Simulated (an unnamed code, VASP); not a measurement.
# BaPbSO: VASP beside the unnamed code

One calculation is typed for both programs; each brings its own data sets and cutoff. How far apart do they land? The cell is invented: As first built, before any earlier steps moved the atoms (in the runner's words): it takes the BaO structure with some of its atoms replaced by other elements, volume scaled by an estimate. It may not be a known or stable phase. The cell is taken from a series of VASP runs on this material, whose earlier steps may have relaxed, scaled or displaced it; both programs get it as it stands.

Main program and level: unnamed code; plane waves, with VASP 6.6.1 beside it; elastic constants at PBEsol.

**1. The structure**

Symmetry: Cm, No. 8, monoclinic system. Conventional cell: a = 7.012 Å, b = 4.057 Å, c = 7.075 Å, α = 90.00°, β = 109.24°, γ = 90.00°. Pb has 3 S at 2.85 Å and 3 O at 2.85 to 2.87 Å nearest. Nearest to Ba lie 3 O at 2.63 Å and 3 S at 3.21 Å. Nearest to S lie 3 Pb at 2.85 Å and 3 Ba at 3.21 Å. Nearest to O lie 3 Ba at 2.63 Å. As first built, before any earlier steps moved the atoms (in the runner's words): sites of the BaO structure (space group 225) filled with other elements, volume scaled by an estimate. Farther neighbours and most contacts between anions are not listed.

**2. The unnamed code: elastic constants, PBEsol**

The unnamed code runs on its default PAW (the set named soft_2) files.

Elastic constants are differences of stresses under small strains, so they test the stress and the mesh.

Input file input.yaml:

```yaml
crystal:
  lattice:
    - [3.5057891512, -2.0284323734, 0.0019404956]
    - [3.5057891512, 2.0284323734, 0.0019404956]
    - [-2.3354016464, 0.0, 6.6780514396]
  atoms:
    - { symbol: Pb, position: [0.503268333, 0.503268333, 0.5173146894] }
    - { symbol: Ba, position: [0.9808797546, 0.9808797546, 0.9443702113] }
    - { symbol: S, position: [0.757061009, 0.757061009, 0.2742546812] }
    - { symbol: O, position: [0.2549294194, 0.2549294194, 0.7650364191] }
hamiltonian:
  xc: pbesol
  pseudopotentials: { kind: paw }
kpoints:
  mp_grid: { grid: [7, 7, 4] }
scf:
  occupations: { method: fermi_dirac, width: 0.05 }
elastic:
  mode: relaxed_ion
  stencil: two_point
output:
  forces: true
  stress: true
```

On the command line:

```sh
dft run input.yaml --threads 4 --pin off --max-ram 9216MiB --backend cpu --events-out ev --progress --plain --runs-dir out
```

Numbers of over 12 decimals in the logs are rounded to 6 here.

The program printed:

```text
Engine: dft, aarch64-unknown-linux-gnu
Pseudopotentials: kind: paw
Pseudopotential: Pb, paw, valence charge 14, recommended cutoff 420 eV (normal), Pb.paw
Pseudopotential: Ba, paw, valence charge 10, recommended cutoff 420 eV (normal), Ba.paw
Pseudopotential: S, paw, valence charge 6, recommended cutoff 420 eV (normal), S.paw
Pseudopotential: O, paw, valence charge 6, recommended cutoff 420 eV (normal), O.paw
Functional definition: PBEsol
  exchange = pbesol_x
  correlation = pbesol_c
Crystal: 4 atoms, lattice volume = 94.997 Å³
Basis set: ecut = 420 eV, 1861 PW (Γ), exchange–correlation on 60×60×96 points (8 copies of the dense FFT grid, shifted against one another)
Bands: 22, of which v1, the nominal top of the filled ones, is band 18 counted from 1 (17 counted from 0)
Symmetry: 2 space group operations
Space group: Cm (ITA 8), of the structure as read, at distance tolerance 4.6e-5 Å
k-points: 60 of 196 (time reversal used)
Non-local potential: Pb, projectors of the file, l = 0: 2, l = 1: 2, l = 2: 2, l = 3: 2
Non-local potential: Ba, projectors of the file, l = 0: 3, l = 1: 2, l = 2: 2, l = 3: 2
Non-local potential: S, projectors of the file, l = 0: 2, l = 1: 2, l = 2: 2
Non-local potential: O, projectors of the file, l = 0: 2, l = 1: 2, l = 2: 1
PAW form: soft (Blöchl's): semilocal exchange-correlation on the pseudo side does not see the compensation charge
PAW frozen core: Pb, regenerated for the run's functional, and the local potential with it (the file was generated under x = pbe(κ = 0.804, μ = 0.219515), c = pbe(β = 0.066725))
PAW frozen core: Ba, regenerated for the run's functional, and the local potential with it (the file was generated under x = pbe(κ = 0.804, μ = 0.219515), c = pbe(β = 0.066725))
PAW frozen core: S, regenerated for the run's functional, and the local potential with it (the file was generated under x = pbe(κ = 0.804, μ = 0.219515), c = pbe(β = 0.066725))
PAW frozen core: O, regenerated for the run's functional, and the local potential with it (the file was generated under x = pbe(κ = 0.804, μ = 0.219515), c = pbe(β = 0.066725))
PAW one-centre angular grid: Pb, 590 points (default); XC on 64 Gauss nodes
PAW one-centre angular grid: Ba, 194 points (default); XC on 64 Gauss nodes
PAW one-centre angular grid: S, 110 points (default); XC on 64 Gauss nodes
PAW one-centre angular grid: O, 110 points (default); XC on 64 Gauss nodes
Initial density: superposition of atomic densities (neutral atoms: chi_scale 0, normalization atom), corrected by the library's trained network
Initial wavefunctions: pseudopotential atomic-orbital guess
Functional: x = pbesol(κ = 0.804, μ = 0.123457), c = pbesol(β = 0.046)
SCF iter   1: F=—  HF=-19066.915709 eV  |F-HF|=—  |Δ(HF+E_count)|=         —  Δρ=1.09e-2  dr2=1.27e-1  ethr=1.77e-3  ⟨swp⟩=7.5  Hψ=7513  notcnv=0
preconditioner: auto → Resta (q_TF=auto, 2.321 Å⁻¹)  ε∞=4.0  [insulator: Δε(μ)=1.763 eV  Ē_g=12.927 eV  σ=0.050 eV  W_gap=1.00  n_scr=22 (ndim 8)  ℏωp=22.2 eV  f_vac=0.001  D(μ)=0.00/eV (n_scr^D=0)  ε∞_Penn≈4.0]
SCF iter   2: F=—  HF=-19066.893202 eV  |F-HF|=—  |Δ(HF+E_count)|=   2.25e-2  Δρ=3.45e-3  dr2=1.64e-2  ethr=3.52e-4  ⟨swp⟩=2.0  Hψ=2090  notcnv=0
SCF iter   3: F=—  HF=-19066.890641 eV  |F-HF|=—  |Δ(HF+E_count)|=   2.56e-3  Δρ=7.21e-4  dr2=5.15e-4  ethr=4.57e-5  ⟨swp⟩=2.0  Hψ=1605  notcnv=0
SCF iter   4: F=—  HF=-19066.890584 eV  |F-HF|=—  |Δ(HF+E_count)|=   5.78e-5  Δρ=2.59e-4  dr2=9.19e-5  ethr=1.43e-6  ⟨swp⟩=2.6  Hψ=2159  notcnv=0
SCF iter   5: F=—  HF=-19066.890580 eV  |F-HF|=—  |Δ(HF+E_count)|=   3.16e-6  Δρ=5.75e-5  dr2=4.37e-6  ethr=2.55e-7  ⟨swp⟩=2.0  Hψ=1663  notcnv=0
SCF iter   6: F=—  HF=-19066.890579 eV  |F-HF|=—  |Δ(HF+E_count)|=   9.16e-7  Δρ=1.81e-5  dr2=3.37e-7  ethr=1.21e-8  ⟨swp⟩=2.0  Hψ=1747  notcnv=0
SCF iter   7: F=—  HF=-19066.890581 eV  |F-HF|=—  |Δ(HF+E_count)|=   2.05e-6  Δρ=2.51e-6  dr2=9.22e-9  ethr=9.36e-10  ⟨swp⟩=2.0  Hψ=1682  notcnv=0
SCF iter   8: F=—  HF=-19066.890582 eV  |F-HF|=—  |Δ(HF+E_count)|=   7.11e-9  Δρ=6.89e-7  dr2=5.93e-10  ethr=2.56e-11  ⟨swp⟩=2.1  Hψ=2049  notcnv=0
SCF iter   9: F=—  HF=-19066.890582 eV  |F-HF|=—  |Δ(HF+E_count)|=  2.36e-10  Δρ=1.42e-7  dr2=2.65e-11  ethr=1.65e-12  ⟨swp⟩=2.7  Hψ=2234  notcnv=0
SCF iter  10: F=—  HF=-19066.890582 eV  |F-HF|=—  |Δ(HF+E_count)|=  7.28e-12  Δρ=3.06e-8  dr2=1.23e-12  ethr=7.37e-14 (applied; sched 1.00e-12)  ⟨swp⟩=2.1  Hψ=2248  notcnv=0
SCF iter  11: F=—  HF=-19066.890582 eV  |F-HF|=—  |Δ(HF+E_count)|=  3.64e-12  Δρ=8.76e-9  dr2=1.01e-13  ethr=1.00e-12  ⟨swp⟩=5.0  Hψ=5239  notcnv=0
SCF iter  12: F=-19066.890582 eV  HF=-19066.890582 eV  |F-HF|=3.64e-12  |Δ(HF+E_count)|=  3.64e-12  Δρ=2.08e-9  dr2=5.20e-15  ethr=1.00e-12  ⟨swp⟩=4.0  Hψ=4561  notcnv=0
SCF 1 converged in 12 iterations: F = -19066.890582 eV  dr2 = 5.20e-15
  greatest PAW one-centre occupation: 0.982 electrons in one spin orbital (limit 2), on the Pb atom at site 0 (counted from 0), in its partial waves of l = 2
relax step   1: F+E_penalty+E_count = -19066.89058150 eV  Δ(F+E_penalty+E_count) = +0.000e0 eV  max|allowed force component| = 1.625e-1 eV/Å  Δτ_max = 0.0000 Å  (12 SCF iters, accepted)
[... from here on, the SCF cycles and remarks between the steps are left out ...]
[...]
E sigma→0 (E₀):  -19066.894854 eV
Fermi energy:    8.940721 eV
--- Per-component energies (eV) ---
  E_band       = -77.010560
  E_kinetic    = 737.411746
  E_local      = -1897.769682  (includes V_loc(G=0)·N_el)
  E_nonlocal   = 487.502410
  E_hartree    = 727.780072
  E_xc         = -556.914637
  E_vxc        = -451.693312  (∫ρ·V_xc dr)
  E_paw        = -16129.596224  (= ΣΔE_a)
  E_vpaw       = -408.024263  (= ΣTr[D̂ρ^β])
  E_aug_tail   = 0.002396  (compensation charges beyond the density's cutoff)
  E_ewald      = -2435.621723
  E_core_change = 0.310787  (= ΣΔE_core)
  E_smearing   = -0.000000  (= −TS)
  E_closure    = 0.000000  (closes the sum)
  Σ components = -19066.894854   (vs F -19066.894854, Δ=0.00e0)
--- Forces (eV/Å), atoms counted from 1 ---
  atom   1  Pb     0.00001251     0.00000000     0.00003913
  atom   2  Ba     0.00000440     0.00000000    -0.00002922
  atom   3  S      0.00000409     0.00000000     0.00001129
  atom   4  O     -0.00002099     0.00000000    -0.00002095
  max |Σ_I F_I| component: 2.54e-7 eV/Å
--- Stress (GPa, compression-positive) ---
       -0.625270       0.000000      -0.004766
        0.000000      -0.630497       0.000000
       -0.004766       0.000000      -0.435834
  P = ⅓ Tr σ = -0.5639 GPa (-5.639 kbar)
--- Band table (eV; the first three rows and the last of 60) ---
  k-point 0: bands = [... 14 lower, 6.6168, 6.8394, 7.0317, 7.0524, 10.4071, 12.5707, 12.6058, 12.8298]
  k-point 1: bands = [... 14 lower, 6.2895, 7.1134, 7.1343, 7.4760, 10.1390, 12.1816, 12.2122, 12.2986]
  k-point 2: bands = [... 14 lower, 6.2476, 7.1889, 7.2104, 7.9426, 9.8409, 11.8734, 11.9148, 11.9445]
  k-point 59: bands = [... 14 lower, 5.8726, 6.7879, 7.1403, 7.7771, 10.8477, 11.5840, 12.0325, 13.0611]
--- Elastic constants: 6 strain directions × 2 members + reference (group order 2) ---
  dense FFT box of the reference and of every strained cell: 30×30×48
  strains applied: 11, 22, 33, 23, 13, 12; error gains: componentwise 1.00 (the most a stress slope's error grows in a printed constant), spectral 1.00 (1 for all six strains in a standard setting)
  reference relaxed by the batch: 8 steps; max|allowed force component| 1.63e-1 eV/Å at the deck's positions, 3.91e-5 at the last accepted step, 3.91e-5 by the solve of record
  largest displacement 3.8e-2 Å; the constants are those of the deck's cell at these positions:
  atoms:
    - { symbol: Pb, position: [0.502567, 0.502567, 0.515284] }
    - { symbol: Ba, position: [0.979855, 0.979855, 0.941270] }
    - { symbol: S, position: [0.756874, 0.756874, 0.273731] }
    - { symbol: O, position: [0.256842, 0.256842, 0.770691] }
  C = ∂σ_k/∂η_j (tension-positive GPa; Voigt order 11 22 33 23 13 12):
        70.837     62.023     38.297      0.000      6.804      0.000
        61.939     67.443     37.782      0.000     -8.524      0.000
        38.481     37.993     76.356      0.000     -0.711      0.000
         0.000      0.000      0.000     26.129      0.000     -5.703
         6.752     -8.558     -0.725      0.000     24.055      0.000
         0.000      0.000      0.000     -5.707      0.000      5.488
  reference stress σ⁰ (GPa):      0.625      0.630      0.436     -0.000      0.005     -0.000
  C* (energy form; C + prestress term) asymmetry max|C*_kj − C*_jk| = 7.963e-2 GPa — a small one proves nothing (zero by symmetry where the batch's group is 432, −43m or m−3m); a large one is finite-difference/SCF noise where every solve meets its electron count
  moduli (Voigt/Reuss/Hill, GPa): K = 54.57/53.43/54.00   G = 16.23/3.69/9.96   E = 28.14   ν = 0.413
  mechanically stable: yes (min eigenvalue of sym C = 1.84 GPa)
  strain η (Voigt 11):  stress-route row diagonal C_11 = 70.84 GPa, energy-path curvature d²(F+E_count+ΔE)/dδ²/Ω₀ = 70.92 GPa
         δ    σ_11 (GPa)             F (eV)   n_scf  n_hpsi   n_pw
    -2.000e-3       0.4817      -19066.8955067      13   28002   1866   relax 7 steps, max|allowed force component| 2.04e-6 eV/Å
     2.000e-3       0.7650      -19066.8940366      10   24824   1876   relax 6 steps, max|allowed force component| 3.59e-5 eV/Å
  strain η (Voigt 22):  stress-route row diagonal C_22 = 67.44 GPa, energy-path curvature d²(F+E_count+ΔE)/dδ²/Ω₀ = 67.63 GPa
         δ    σ_22 (GPa)             F (eV)   n_scf  n_hpsi   n_pw
    -2.000e-3       0.4926      -19066.8955261      13   28031   1866   relax 7 steps, max|allowed force component| 1.36e-6 eV/Å
     2.000e-3       0.7624      -19066.8940427      13   28129   1874   relax 5 steps, max|allowed force component| 2.81e-5 eV/Å
  strain η (Voigt 33):  stress-route row diagonal C_33 = 76.36 GPa, energy-path curvature d²(F+E_count+ΔE)/dδ²/Ω₀ = 76.34 GPa
         δ    σ_33 (GPa)             F (eV)   n_scf  n_hpsi   n_pw
    -2.000e-3       0.2824      -19066.8952742      13   27938   1868   relax 6 steps, max|allowed force component| 6.11e-6 eV/Å
     2.000e-3       0.5878      -19066.8942364      13   28064   1875   relax 4 steps, max|allowed force component| 1.59e-5 eV/Å
  strain η (Voigt 23):  stress-route row diagonal C_44 = 26.13 GPa, energy-path curvature d²(F+E_count+ΔE)/dδ²/Ω₀ = 25.92 GPa
         δ    σ_23 (GPa)             F (eV)   n_scf  n_hpsi   n_pw
    -2.000e-3      -0.0523      -19066.8948217      13   46234   1870   relax 6 steps, max|allowed force component| 8.77e-6 eV/Å
     2.000e-3       0.0523      -19066.8948217      13   46270   1870   relax 4 steps, max|allowed force component| 4.87e-5 eV/Å
  strain η (Voigt 13):  stress-route row diagonal C_55 = 24.06 GPa, energy-path curvature d²(F+E_count+ΔE)/dδ²/Ω₀ = 23.81 GPa
         δ    σ_13 (GPa)             F (eV)   n_scf  n_hpsi   n_pw
    -2.000e-3      -0.0440      -19066.8948329      13   27935   1871   relax 6 steps, max|allowed force component| 4.54e-6 eV/Å
     2.000e-3       0.0523      -19066.8948069      13   28136   1872   relax 5 steps, max|allowed force component| 3.41e-5 eV/Å
  strain η (Voigt 12):  stress-route row diagonal C_66 = 5.49 GPa, energy-path curvature d²(F+E_count+ΔE)/dδ²/Ω₀ = 5.20 GPa
         δ    σ_12 (GPa)             F (eV)   n_scf  n_hpsi   n_pw
    -2.000e-3      -0.0110      -19066.8948435      13   46163   1871   relax 6 steps, max|allowed force component| 8.41e-6 eV/Å
     2.000e-3       0.0110      -19066.8948435      13   46172   1871   relax 6 steps, max|allowed force component| 1.73e-6 eV/Å
[key lines of the parts left out:]
SCF converged after 14 iterations
Free energy (F): -19066.894854 eV
```

It took 4.8 min on 4 threads of Arm Neoverse V2, shared host; peak memory 0.56 GiB.

(Continued in part 2 of 2.)

[Lines on the potential files, build, host, timing and source positions are cut from VASP's logs without a mark.]

[Logs are printed without paths, hosts, clocks, repeated set-up lines and the standing remarks that a program may print on its own settings, such as how far it seeks lower states.]

[Hosts, paths, dates, database ids (printed as entryN), source tags and the programs' standing remarks are cut or masked in the printed files.]
